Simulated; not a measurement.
**Quick settings and what they miss: Sn4Pd (P1, 10 atoms in the cell)**

Self-consistent single point.

```yaml
crystal:
  lattice:
    - [3.23235, -5.80466, 0.00000]
    - [3.23235, 5.80466, 0.00000]
    - [0.00000, 0.00000, 6.44536]
  atoms:
    - { symbol: Sn, position: [0.20285, 0.45330, 0.33088] }
    - { symbol: Sn, position: [0.79628, 0.54550, 0.32993] }
    - { symbol: Sn, position: [0.45729, 0.21064, 0.66943] }
    - { symbol: Sn, position: [0.54556, 0.79517, 0.67136] }
    - { symbol: Sn, position: [0.29586, 0.04239, 0.16658] }
    - { symbol: Sn, position: [0.70276, 0.95661, 0.17305] }
    - { symbol: Sn, position: [0.04339, 0.29193, 0.83405] }
    - { symbol: Sn, position: [0.95454, 0.70248, 0.82666] }
    - { symbol: Pd, position: [0.49598, 0.49807, 0.99969] }
    - { symbol: Pd, position: [0.00548, 0.00391, 0.49837] }
```

Computed with PBEsol, PAW files made with PBE (plane waves).

Base settings: basis.ecutwfc = 420 eV; kpoints.mp_grid.grid = 3 3 3; hamiltonian.xc = pbesol; hamiltonian.pseudopotentials = {kind: paw} (the program's default PAW files); scf.occupations.method = cold; scf.occupations.width = 0.272 eV.

Tight run (finer mesh or higher cutoff; not a proven limit): basis.ecutwfc: 420 eV → 590 eV; kpoints.mp_grid.grid: 3 3 3 → 5 5 5; scf.convergence.dr2_threshold: default (1e-07 eV) → 1e-09 eV. It gave Fermi level (on the code's own zero) 12.08 eV; pressure -1.68 GPa; largest force (vector length) 0.186 eV/Å.

Quick runs, as changes from the base:
- A: the base itself
- B: basis.ecutwfc: 420 eV → 295 eV; kpoints.mp_grid.grid: 3 3 3 → 4 4 4
- C: basis.ecutwfc: 420 eV → 210 eV; kpoints.mp_grid.grid: 3 3 3 → 2 2 2; kpoints.mp_grid.shift: default → 0.5 0.5 0.5
- D: basis.ecutwfc: 420 eV → 335 eV; kpoints.mp_grid.grid: 3 3 3 → 2 2 2

Energies are extrapolated to zero smearing width, which holds to low order in the width alone.

The count of work is k-points × plane waves × bands × iterations; it is no time. 

Pressures in the table are the program's without its Pulay estimate, at a fixed set of plane waves; the tight run's value above holds the estimate.

The starting cell comes from a database of computed structures (which also holds hypothetical and non-ambient phases and stackings), without a prior relaxation at this level. Its atoms were displaced at random from the sites of space group no. 68. Spin polarisation is off.

```
run  energy less tight (meV/atom)  pressure less tight (GPa)  largest miss in a force vector (eV/Å)  count of work / tight
---  ----------------------------  -------------------------  -------------------------------------  ---------------------
A                            -0.5                       0.11                                  0.096                   0.11
B                            47.5                      -3.98                                  0.046                   0.16
C                          3059.9                    -117.36                                  0.243                 0.0094
D                            30.8                      -0.05                                  0.233                  0.042
```

Among the runs at the tight run's level, the energy misses run from 0.5 to 3059.9 meV/atom.

Left out of this page: 2 runs of the series outside the window shown, repeating another row's setting, or not comparable.

Keys are those of the program.
